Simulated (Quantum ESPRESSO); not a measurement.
**A series of runs on PtSe2 (P-3m1, 3 atoms in the cell)**

```xyz
3
Lattice="3.6348 0.0000 0.0000 -1.8174 3.1478 0.0000 0.0000 0.0000 5.6909" Properties=species:S:1:pos:R:3 pbc="T T T"
Pt     0.0000     0.0000     0.0000
Se     1.8174     1.0493     4.4082
Se     0.0000     2.0985     1.2827
```

Base run A: PBE, GBRV 1.5 ultrasoft (PBE) pseudopotentials (Quantum ESPRESSO), self-consistent single point.

Its settings: ecutwfc = 40 Ry; ecutrho = 320 Ry; occupations = fixed; potentials = {Pt: pt_pbe_v1.4.uspp.F.UPF, Se: se_pbe_v1.uspp.F.UPF}; K_POINTS = automatic 8 8 5 0 0 0; nbnd = 18; conv_thr = 1e-10 Ry; mixing_beta = 0.3.

The starting cell comes from a database of computed structures (which also holds hypothetical and non-ambient phases and stackings), without a prior relaxation at this level. Its lattice was rescaled by a random factor within 2.5 % of one. Spin-orbit coupling is off. In the base run, with a pressure of about 11 GPa the cell is away from its equilibrium volume at this level. In the base run, forces exceed 1 eV/Å.

ΔF is the free energy per atom less that of run A. 

```
run               K_POINTS  ΔF (meV/atom)  pressure (GPa)  largest force (eV/Å)  gap on the mesh (eV)  k-points
---  ---------------------  -------------  --------------  --------------------  --------------------  --------
A    automatic 8 8 5 0 0 0           0.00           10.78                 1.096                 0.559        40
B    automatic 5 5 3 0 0 0           1.86           10.77                 1.114                 0.869        12
C    automatic 6 6 3 0 0 0           1.15           10.82                 1.096                 0.778        17
D    automatic 7 7 4 0 0 0           0.36           10.80                 1.094                 0.558        28
```

Run B against A: The free energy rises by 1.9 meV/atom, the pressure stays near 10.77 GPa while the zz stress (positive for compression) goes from 7.81 to 7.24 GPa, the largest force goes from 1.096 to 1.114 eV/Å and the gap on the mesh goes from 0.559 to 0.869 eV.

Run D against A: The free energy is nearly the same (within 1 meV/atom), the pressure hardly changes (10.78 to 10.80 GPa), the largest force hardly changes (1.096 to 1.094 eV/Å) and the gap on the mesh hardly changes (0.559 to 0.558 eV).

Run C against A: The free energy goes up by 1.2 meV/atom, the pressure moves little (10.78 to 10.82 GPa), the largest force stays at 1.096 eV/Å and the gap on the mesh goes from 0.559 to 0.778 eV.
